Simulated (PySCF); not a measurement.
Gas-phase reaction: HI + H2O2 ⇌ HOI + H2O

Computed with PySCF (xtb for GFN2) and rigid-rotor harmonic-oscillator thermochemistry at 1 bar. † marks an energy on the PBE0/def2-TZVP geometry and frequencies; other levels use their own. CCSD(T) freezes the core. All species are closed-shell singlets. I: scalar-relativistic def2 core potential, no spin-orbit coupling. CCSD(T) isn't extrapolated to the basis-set limit. Warning, point group unlike the PBE0 one: H2O2 (GFN2-xTB).

BLYP/def2-TZVP† gives ΔH°(298 K) = -173 kJ.

**Question.** What do CCSD(T)/def2-SVP†, M06-2X/def2-TZVP†, GFN2-xTB give?

**Answer.** CCSD(T)/def2-SVP†: -142 kJ; M06-2X/def2-TZVP†: -179 kJ; GFN2-xTB: -101 kJ. For scale, ΔH°(298 K) is -173 kJ at this level, -175 kJ at ωB97M-V/def2-TZVP†, and runs from -194 to -101 kJ over the 18 levels computed.
